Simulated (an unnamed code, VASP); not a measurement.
# Hf2NO2 (Hf2NO2 MXene, 1 layer): VASP beside the unnamed code

One calculation is typed for both programs; each brings its own data sets. How far apart do they land? Of the first pair: The structure shown is the start of the unnamed-code relaxation below; VASP solves that cell, so the two are compared at the walk's first step.

Program: the unnamed code. Level of theory: plane waves, with VASP 6.6.1 beside it; PBE. Results are calculated unless marked as measured.

### 1. The structure

The cell holds 5 atoms: 2 O, 2 Hf and 1 N. Its edges and angles: a = 3.217 Å, b = 3.218 Å, c = 21.025 Å, α = 90.0°, β = 90.0°, γ = 120.0°. Vacuum lies along c.

As a file:

```cif
data_structure
_symmetry_space_group_name_H-M 'P 1'
_symmetry_Int_Tables_number 1
_cell_length_a 3.2175
_cell_length_b 3.2175
_cell_length_c 21.0246
_cell_angle_alpha 90.000
_cell_angle_beta 90.000
_cell_angle_gamma 120.000
_cell_volume 188.49
loop_
_atom_site_label
_atom_site_type_symbol
_atom_site_fract_x
_atom_site_fract_y
_atom_site_fract_z
_atom_site_occupancy
O1 O 0.33333 0.66667 0.38051 1
O2 O 0.66667 0.33333 0.61949 1
Hf3 Hf 0.66667 0.33333 0.43962 1
Hf4 Hf 0.33333 0.66667 0.56038 1
N5 N 0.00000 0.00000 0.50000 1
```

### 2. The unnamed code: relaxation, PBE

The unnamed code runs on its default PAW (the set named soft_2) files.

The two programs are compared at the cell with which this relaxation starts, whose forces are those of its first step.

Input file input.yaml:

```yaml
crystal:
  lattice:
    - [3.2175, 0.0, 0.0]
    - [-1.60875, 2.7864367367, 0.0]
    - [0.0, 0.0, 21.0246026414]
  atoms:
    - { symbol: O, position: [0.3333333333, 0.6666666667, 0.3805065968] }
    - { symbol: Hf, position: [0.6666666667, 0.3333333333, 0.4396164674] }
    - { symbol: "N", position: [0.0, 0.0, 0.5] }
    - { symbol: Hf, position: [0.3333333333, 0.6666666667, 0.5603835326] }
    - { symbol: O, position: [0.6666666667, 0.3333333333, 0.6194934032] }
kpoints:
  mp_grid: { grid: [12, 12, 1] }
hamiltonian:
  xc: pbe
scf:
  occupations: { method: fermi_dirac, width: 0.05 }
  convergence: { dr2_threshold: 1.0e-08 }
efield:
  axis: 3
  dipole_correction: true
  ramp_position: 0.97
  ramp_width: 0.04
relax:
  f_tol: 0.01
  cell: { fix: [c, alpha, beta] }
output:
  write_potential: true
  write_density: true
  volumetric_format: npy
```

Started as:

```sh
> dft run input.yaml --threads 4 --pin off --max-ram 8192MiB --backend cpu --events-out ev --progress --plain --runs-dir out
```

Numbers of over 12 decimals in the logs are rounded to 6 here.

Output:

```text
Warning: relax.cell: scf.convergence.dr2_threshold = 1e-8 eV is looser than the 5e-10 eV advised for a relaxation that steers and ends on the stress (1e-10 eV for each atom of the cell: 5). What an SCF threshold leaves in a stress goes as its square root, and in the free energy as the threshold itself, and one threshold admits the most on a small cell: [figures from the program's tests cut] Set scf.convergence.dr2_threshold to 5e-10 eV or tighter. The threshold is an SCF's pass mark: one that does not reach it within its budget of iterations ends unconverged, or closes short of it on a stop that the run arms, and scf.convergence.dr2_threshold's page says what that costs each kind of run
Engine: dft, aarch64-unknown-linux-gnu
Pseudopotentials: kind: paw
Pseudopotential: O, paw, valence charge 6, recommended cutoff 420 eV (normal), O.paw
Pseudopotential: Hf, paw, valence charge 26, recommended cutoff 420 eV (normal), Hf.paw
Pseudopotential: N, paw, valence charge 5, recommended cutoff 420 eV (normal), N.paw
Functional definition: PBE
  parameter kappa = 0.804
  parameter beta = 0.066725
  exchange = pbe_x(kappa = kappa, mu = beta*pi^2/3)
  correlation = pbe_c(beta = beta)
Crystal: 5 atoms, lattice volume = 188.493 Å³
Basis set: ecut = 420 eV, 3743 PW (Γ), exchange–correlation on 48×48×288 points (8 copies of the dense FFT grid, shifted against one another)
Bands: 42, of which v1, the nominal top of the filled ones, is band 35 counted from 1 (34 counted from 0)
Symmetry: 6 space group operations
k-points: 19 of 144 (time reversal used)
Non-local potential: O, projectors of the file, l = 0: 2, l = 1: 2, l = 2: 1
Non-local potential: Hf, projectors of the file, l = 0: 3, l = 1: 2, l = 2: 2, l = 3: 3
Non-local potential: N, projectors of the file, l = 0: 2, l = 1: 2, l = 2: 1
PAW form: soft (Blöchl's): semilocal exchange-correlation on the pseudo side does not see the compensation charge
PAW one-centre angular grid: O, 110 points (default); XC on 64 Gauss nodes
PAW one-centre angular grid: Hf, 590 points (default); XC on 64 Gauss nodes
PAW one-centre angular grid: N, 110 points (default); XC on 64 Gauss nodes
Initial density: superposition of atomic densities (neutral atoms: chi_scale 0, normalization atom), corrected by the library's trained network
Initial wavefunctions: pseudopotential atomic-orbital guess
Functional: x = pbe(κ = 0.804, μ = 0.219515), c = pbe(β = 0.066725)
SCF iter   1: F=—  HF=-32968.292120 eV  |F-HF|=—  |Δ(HF+E_count)|=         —  Δρ=2.14e-3  dr2=7.26e-3  ethr=1.77e-3  p=0.000 e·Å  D=9.62e-5 V/Å  ΔV_dip=-0.00 eV  dr2_dipole=2.07e-8  V_vac-E_F(+/−)=7.00/7.00 eV  ⟨swp⟩=8.4  Hψ=3528  notcnv=0  defer=8
efield: sawtooth ramp at fractional position 0.9700 (set: `efield.ramp_position`, or a place that a band, a saddle search or an elastic batch's reference lends), width 0.0400; the density the first Hamiltonian is built on has a dipole p = 0.000 e·Å; the dipole correction subtracts the counter field D = 9.62e-5 V/Å, which shifts the + side's vacuum level by -0.00 eV against the − side's; the planar-averaged density in the ramp window peaks in size at 9.6e-6 e/Å³
preconditioner: auto → LDOS  [insulator: Δε(μ)=0.136 eV  Ē_g=17.645 eV  σ=0.050 eV  W_gap=0.55  n_scr=32 (ndim 8)  ℏωp=21.8 eV  f_vac=0.658  D(μ)=1.36/eV (n_scr^D=6)  ε∞_Penn≈2.5  β→1.0]
SCF iter   2: F=—  HF=-32968.297738 eV  |F-HF|=—  |Δ(HF+E_count)|=   5.62e-3  Δρ=1.21e-3  dr2=2.44e-3  ethr=1.05e-5  p=0.000 e·Å  D=3.37e-5 V/Å  ΔV_dip=-0.00 eV  dr2_dipole=3.79e-8  V_vac-E_F(+/−)=6.75/6.75 eV  ⟨swp⟩=3.1  Hψ=1982  notcnv=0  defer=31
SCF iter   3: F=—  HF=-32968.297323 eV  |F-HF|=—  |Δ(HF+E_count)|=   4.15e-4  Δρ=3.17e-4  dr2=1.55e-4  ethr=3.54e-6  p=0.000 e·Å  D=1.97e-5 V/Å  ΔV_dip=-0.00 eV  dr2_dipole=1.72e-8  V_vac-E_F(+/−)=6.77/6.77 eV  ⟨swp⟩=2.6  Hψ=1735  notcnv=0  defer=31
SCF iter   4: F=—  HF=-32968.297261 eV  |F-HF|=—  |Δ(HF+E_count)|=   6.21e-5  Δρ=1.19e-4  dr2=2.31e-5  ethr=2.24e-7  p=0.000 e·Å  D=9.79e-6 V/Å  ΔV_dip=-0.00 eV  dr2_dipole=3.83e-9  V_vac-E_F(+/−)=6.76/6.76 eV  ⟨swp⟩=2.5  Hψ=1546  notcnv=0  defer=31
SCF iter   5: F=—  HF=-32968.297231 eV  |F-HF|=—  |Δ(HF+E_count)|=   3.01e-5  Δρ=2.39e-5  dr2=5.38e-7  ethr=3.35e-8  p=0.000 e·Å  D=5.85e-6 V/Å  ΔV_dip=-0.00 eV  dr2_dipole=1.73e-9  V_vac-E_F(+/−)=6.76/6.76 eV  ⟨swp⟩=3.1  Hψ=1765  notcnv=0  defer=31
SCF iter   6: F=—  HF=-32968.297209 eV  |F-HF|=—  |Δ(HF+E_count)|=   2.15e-5  Δρ=6.18e-6  dr2=3.98e-8  ethr=7.79e-10  p=0.000 e·Å  D=1.58e-6 V/Å  ΔV_dip=-0.00 eV  dr2_dipole=1.98e-10  V_vac-E_F(+/−)=6.76/6.76 eV  ⟨swp⟩=2.7  Hψ=1571  notcnv=0  defer=31
[...]
eigensolver tolerance schedule: the retry pair's looser diagonalisation over-reported the residual by 900.13 of it (diagonalisation noise at 0.16 of the residual, at the tolerance the schedule requests for it); recorded, not acted on — ethr = c·dr2/N_el stays at c = 1.0e-1
preconditioner: auto → LDOS  [metal: Δε(μ)=0.025 eV  Ē_g=17.878 eV  σ=0.050 eV  W_gap=0.12  n_scr=32 (ndim 8)  ℏωp=21.7 eV  f_vac=0.669  D(μ)=2.62/eV (n_scr^D=10)  β→1.0]
SCF iter   2: F=—  HF=-32969.258164 eV  |F-HF|=—  |Δ(HF+E_count)|=   2.96e-4  Δρ=1.36e-5  dr2=2.69e-7  ethr=5.22e-10  p=0.000 e·Å  D=1.30e-6 V/Å  ΔV_dip=-0.00 eV  dr2_dipole=1.72e-11  V_vac-E_F(+/−)=4.50/4.50 eV  ⟨swp⟩=3.4  Hψ=2184  notcnv=0
SCF iter   3: F=—  HF=-32969.258156 eV  |F-HF|=—  |Δ(HF+E_count)|=   8.26e-6  Δρ=4.58e-6  dr2=1.32e-8  ethr=3.90e-10  p=0.000 e·Å  D=1.43e-6 V/Å  ΔV_dip=-0.00 eV  dr2_dipole=8.78e-12  V_vac-E_F(+/−)=4.50/4.50 eV  ⟨swp⟩=2.4  Hψ=1472  notcnv=0
SCF iter   4: F=-32969.258164 eV  HF=-32969.258163 eV  |F-HF|=1.10e-6  |Δ(HF+E_count)|=   7.06e-6  Δρ=1.06e-6  dr2=1.29e-9  ethr=1.45e-11  p=0.000 e·Å  D=1.54e-6 V/Å  ΔV_dip=-0.00 eV  dr2_dipole=5.35e-12  V_vac-E_F(+/−)=4.50/4.50 eV  ⟨swp⟩=15.4  Hψ=7633  notcnv=0
SCF 7 converged in 4 iterations: F = -32969.258164 eV  dr2 = 1.29e-9
relax step   7: F+E_penalty+E_count = -32969.25816379 eV  Δ(F+E_penalty+E_count) = -1.895e-3 eV  max|allowed force component| = 1.918e-3 eV/Å  Δτ_max = 0.0000 Å  P = +0.011 GPa  Ω = 189.917 Å³  fix = [c, alpha, beta]  reactions: c -0.003 GPa  stress off target by 1.73e-2 GPa on what of the cell is left free  SCF on the basis re-selected at this cell (its energy is not comparable with the rows above)  (4 SCF iters)
basis re-selected at this cell: Δ(F+E_penalty+E_count) = -1.895e-3 eV, ΔP = +0.014 GPa vs the last step (what re-selecting the basis moved, of the pressure what is left beyond the Pulay correction that the steps carried, after the strain that the cell walked since its last selection, with what the two solves' SCF thresholds leave and, on support functions, any second-order correction that the steps lacked; it is no m [...]
WARN: The output density's exchange-correlation potential varies sharply where the density is thin. Do not read a vacuum level from v_tot or v_xc, or from such a field of the output density. On a cell that repeats whose density bears no net charge and no dipole along the vacuum's axis use v_es (v_loc + v_h of the components); under efield.dipole_correction with no amplitude use v_es + v_field, which holds any externa [...]
SCF converged after 4 iterations
Free energy (F): -32969.258164 eV
Harris-Foulkes:  -32969.258163 eV  (|F-HF|=1.10e-6)
Internal energy: -32969.238679 eV  (E = F + TS)
E sigma→0 (E₀):  -32969.248422 eV
Entropy (-TS):   -0.019484 eV (-3.897 meV/atom)
Fermi energy:    2.944728 eV
Dipole field:    D = 0.000005 V/Å  (p = 0.000005 e·Å, saw-weighted, corrected)
Work function:   Φ+ = 4.4954 eV   Φ− = 4.4955 eV
Levels:          The Fermi level and band energies are counted from a zero that moves with the ramp; work functions are not
--- Per-component energies (eV) ---
  E_band       = -1010.875169
  E_kinetic    = 1325.389264
  E_local      = -102489.147951  (includes V_loc(G=0)·N_el)
  E_nonlocal   = -2345.753994
  E_hartree    = 50269.023875
  E_xc         = -808.174414
  E_vxc        = -797.830770  (∫ρ·V_xc dr)
  E_paw        = -14297.598958  (= ΣΔE_a)
  E_vpaw       = 2758.422854  (= ΣTr[D̂ρ^β])
  E_aug_tail   = 0.005001  (compensation charges beyond the density's cutoff)
  E_efield     = 0.000000  (sawtooth field / dipole correction)
  E_vefield    = -0.000069  (∫n·V_field dr)
  E_ewald      = 35377.018498
  E_smearing   = -0.019484  (= −TS)
  E_closure    = 0.000000  (closes the sum)
  Σ components = -32969.258164   (vs F -32969.258164, Δ=0.00e0)
--- Forces (eV/Å), atoms counted from 1 ---
  atom   1  O     -0.00000000    -0.00000000    -0.00078784
  atom   2  Hf     0.00000000    -0.00000000     0.00190290
  atom   3  N     -0.00000000     0.00000000    -0.00000130
  atom   4  Hf    -0.00000000     0.00000000    -0.00191785
  atom   5  O      0.00000000     0.00000000     0.00080275
  max |Σ_I F_I| component: 1.34e-6 eV/Å
--- Stress (GPa, compression-positive) ---
        0.017331       0.000000       0.000000
        0.000000       0.017331       0.000000
        0.000000       0.000000      -0.002575
  P = ⅓ Tr σ = 0.0107 GPa (0.107 kbar)
--- Band table (eV; the first three rows and the last of 19) ---
  k-point 0: bands = [... 31 lower, -0.8592, -0.4090, -0.4090, 3.5632, 3.5632, 3.6422, 5.2307, 5.4137, ... 3 higher]
  k-point 1: bands = [... 31 lower, -0.8714, -0.6877, -0.5705, 3.3868, 3.7926, 3.8282, 5.2717, 5.4695, ... 3 higher]
  k-point 2: bands = [... 31 lower, -1.7078, -0.9109, -0.5512, 2.9647, 4.1963, 4.3175, 5.5123, 5.7120, ... 3 higher]
  k-point 18: bands = [... 31 lower, -2.1872, -1.5235, -1.5235, 4.0174, 4.5852, 4.5852, 5.8044, 6.4190, ... 3 higher]
--- Relaxed structure (6 steps of the walk, 6 accepted, 1 SCFs on fresh bases) ---
  F+E_penalty+E_count = -32969.25816379 eV   max|allowed force component| = 1.918e-3 eV/Å   (the final SCF, on the basis selected at the relaxed cell)
  cell:  # Å, volume = 189.9168 Å³
    - [3.229628, 0.0, 0]
    - [-1.614814, 2.796940, 0]
    - [0, 0, 21.0246026414]
  atoms:
    - { symbol: O, position: [0.333333, 0.666667, 0.389558] }
    - { symbol: Hf, position: [0.666667, 0.333333, 0.436358] }
    - { symbol: N, position: [0, 0, 0.500000] }
    - { symbol: Hf, position: [0.333333, 0.666667, 0.563642] }
    - { symbol: O, position: [0.666667, 0.333333, 0.610442] }
```

Elapsed: 25 s, on 4 threads of Arm Neoverse V1, shared host; peak memory 0.56 GiB.

### 3. VASP: single point, PBE, start cell, pair 1

The same cell, functional, mesh and smearing now go to VASP, with its own data sets.

Lines of VASP's logs that name or quote its potential files are left out.

Input file INCAR:

```
SYSTEM = Hf2NO2
PREC = Accurate
ENCUT = 520
EDIFF = 1E-06
NELM = 120
ISMEAR = -1
SIGMA = 0.05
LREAL = .FALSE.
ALGO = Normal
GGA = PE
NBANDS = 24
LASPH = .TRUE.
LORBIT = 11
LWAVE = .FALSE.
LCHARG = .FALSE.
ISIF = 2
LDIPOL = .TRUE.
IDIPOL = 3
DIPOL = 0.5 0.5 0.5
LVHAR = .TRUE.
GGA_COMPAT = .FALSE.
NELMDL = -8
KPAR = 2
```

Input file POSCAR:

```
Hf2NO2
1.0
    3.2175000000      0.0000000000      0.0000000000
   -1.6087500000      2.7864370000      0.0000000000
    0.0000000000      0.0000000000     21.0246030000
O Hf N
2 2 1
Direct
    0.3333332137      0.6666664274      0.3805065903
    0.6666666069      0.3333332137      0.6194934097
    0.6666666069      0.3333332137      0.4396164817
    0.3333332137      0.6666664274      0.5603835183
    0.0000000000      0.0000000000      0.4999999762
```

Input file KPOINTS:

```
Automatic mesh
0
Gamma
12 12 1
0 0 0
```

The projector-augmented-wave data sets are O, Hf_pv and N (PBE family, release 64).

Started as:

```sh
> mpirun -np 2 vasp_std
```

Output:

```text
[banner, memory and clock lines left out]
running    2 mpi-ranks, on    1 nodes
 distrk:  each k-point on    1 cores,    2 groups
 distr:  one band on    1 cores,    1 groups

 POSCAR found type information on POSCAR O HfN
 POSCAR found :  3 types and       5 ions
 LDA part: xc-table for (Slater+PW92), standard interpolation
 POSCAR, INCAR and KPOINTS ok, starting setup
 FFT: planning ... GRIDC
 FFT: planning ... GRID_SOFT
 FFT: planning ... GRID
 WAVECAR not read
 entering main loop
       N       E                     dE             d eps       ncg     rms          rms(c)
DAV:   1     0.255667593827E+03    0.25567E+03   -0.19352E+04  1080   0.128E+03
DAV:   2    -0.319690354628E+02   -0.28764E+03   -0.28342E+03  1184   0.315E+02
DAV:   3    -0.576580995089E+02   -0.25689E+02   -0.25491E+02  1192   0.896E+01
DAV:   4    -0.581394011388E+02   -0.48130E+00   -0.48042E+00  1224   0.139E+01
DAV:   5    -0.581512330477E+02   -0.11832E-01   -0.11827E-01  1184   0.193E+00
DAV:   6    -0.581517251752E+02   -0.49213E-03   -0.49208E-03  1264   0.393E-01
DAV:   7    -0.581517424485E+02   -0.17273E-04   -0.17272E-04  1184   0.692E-02
DAV:   8    -0.581517433341E+02   -0.88555E-06   -0.88587E-06  1176   0.156E-02    0.653E+01
DAV:   9    -0.507268022287E+02    0.74249E+01   -0.50883E+01  1120   0.366E+01    0.585E+01
DAV:  10    -0.504993629387E+02    0.22744E+00   -0.99042E+00  1088   0.176E+01    0.316E+01
DAV:  11    -0.504119430907E+02    0.87420E-01   -0.60987E+00  1208   0.139E+01    0.568E+00
DAV:  12    -0.501232572816E+02    0.28869E+00   -0.19655E+00  1128   0.722E+00    0.190E+00
DAV:  13    -0.501305932445E+02   -0.73360E-02   -0.14654E-01  1168   0.211E+00    0.732E-01
DAV:  14    -0.501266601417E+02    0.39331E-02   -0.18864E-02  1192   0.825E-01    0.293E-01
[...]
DAV:  20    -0.501271324629E+02   -0.28919E-04   -0.18231E-05  1240   0.216E-02    0.102E-02
DAV:  21    -0.501271364904E+02   -0.40275E-05   -0.40230E-06  1000   0.104E-02    0.349E-03
DAV:  22    -0.501271610812E+02   -0.24591E-04   -0.93801E-07   872   0.411E-03    0.185E-03
DAV:  23    -0.501271724376E+02   -0.11356E-04   -0.48396E-07   872   0.225E-03    0.273E-03
DAV:  24    -0.501271828728E+02   -0.10435E-04   -0.53083E-07   864   0.236E-03    0.911E-04
DAV:  25    -0.501271847508E+02   -0.18780E-05   -0.80698E-08   800   0.140E-03    0.677E-04
DAV:  26    -0.501271865875E+02   -0.18367E-05   -0.78927E-08   784   0.973E-04    0.273E-04
DAV:  27    -0.501271867323E+02   -0.14478E-06   -0.14616E-08   776   0.526E-04
   1 F= -.50127187E+02 E0= -.50121513E+02  d E =-.113480E-01
```

Hardware: 2 MPI ranks of Intel Xeon Platinum 8488C (Sapphire Rapids), shared host.

[end of part 1 of 2]

[Lines on the potential files, build, host, timing and source positions are cut from VASP's logs without a mark.]

[Logs are printed without paths, hosts, clocks, repeated set-up lines and the standing remarks that a program may print on its own settings, such as how far it seeks lower states.]

[Hosts, paths, dates, database ids (printed as entryN), source tags and the programs' standing remarks are cut or masked in the printed files.]

[VASP runs that did not converge can be left out without a line of their own.]
